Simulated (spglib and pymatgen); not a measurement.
TbAlNi4 in Cmmm

Space group Cmmm (No. 65); a = 4.9735 Å, b = 8.3572 Å, c = 3.9826 Å, α = β = γ = 90.00°

```tsv
atom	site	symmetry	x	y	z
Tb	2b	mmm	0.0000	0.5000	0.0000
Al	2d	mmm	0.5000	0.5000	0.5000
Ni	4i	m2m	0.0000	0.1682	0.0000
Ni	4f	..2/m	0.2500	0.2500	0.5000
```

In the conventional cell, repeated periodically, the Ni atom at (0.2500, 0.2500, 0.5000) of the first cell is removed; no atom relaxes.

Problem. Give the symmetry of the changed crystal and its independent sites.

Solution. Monoclinic, point group 2/m (order 4, from 8), Pearson symbol mP11. (No energy is implied.) Sites in one of the equivalent settings:

Space group P2/m (No. 10); a = 4.9735 Å, b = 3.9826 Å, c = 8.3572 Å, α = β = γ = 90.00°

```
atom  site  symmetry       x       y       z
----  ----  --------  ------  ------  ------
Tb      2m         m  0.2500  0.0000  0.7500
Al      2n         m  0.2500  0.5000  0.2500
Ni      2m         m  0.2500  0.0000  0.0818
Ni      2m         m  0.2500  0.0000  0.4182
Ni      1f       2/m  0.0000  0.5000  0.5000
Ni      1h       2/m  0.5000  0.5000  0.5000
Ni      1e       2/m  0.5000  0.5000  0.0000
```

Structure: Materials Project mp-1217581, relaxed with DFT. Worked out with spglib and pymatgen to 0.01 Å.
